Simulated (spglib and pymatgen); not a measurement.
**Fe₃Mo₃N structure problem**

Space group Fd-3m, origin choice 1 (No. 227); a = 11.124 Å, b = 11.124 Å, c = 11.124 Å, α = 90.00°, β = 90.00°, γ = 90.00°

```
atom  site  symmetry       x       y       z
----  ----  --------  ------  ------  ------
Fe     16c      .-3m  0.1250  0.1250  0.1250
Fe     32e       .3m  0.3311  0.3311  0.3311
Mo     48f      2.mm  0.0000  0.0000  0.3050
N      16d      .-3m  0.6250  0.6250  0.6250
```

Primitive lattice vectors (Å):
```
0.0000  5.5621  5.5621
5.5621  0.0000  5.5621
5.5621  5.5621  0.0000
```

Question: Compute the reciprocal basis b1, b2, b3 (a_i·b_j = 2π δ_ij).

Answer: rows in 1/Å:
```
-0.5648   0.5648   0.5648
 0.5648  -0.5648   0.5648
 0.5648   0.5648  -0.5648
```

Zone volume 0.7208 Å⁻³.

Question: How many irreducible k-points remain of a Γ-centred 8×8×8 mesh, with time reversal?

Answer: 29 of 512.

Question: Which high-symmetry points and path would a band plot use?

Answer: Several could match; the one computed here: the path of Hinuma et al. (seekpath, lattice type cF2): Γ–X, X–U, K–Γ, Γ–L, L–W, W–X.

| point | k1 | k2 | k3 |
|---|---|---|---|
| Γ | 0.0000 | 0.0000 | 0.0000 |
| X | 0.5000 | 0.0000 | 0.5000 |
| U | 0.6250 | 0.2500 | 0.6250 |
| K | 0.3750 | 0.3750 | 0.7500 |
| L | 0.5000 | 0.5000 | 0.5000 |
| W | 0.5000 | 0.2500 | 0.7500 |

Coordinates from mp-510619 of the Materials Project (computed, not measured). By spglib and pymatgen, symprec 0.01 Å.
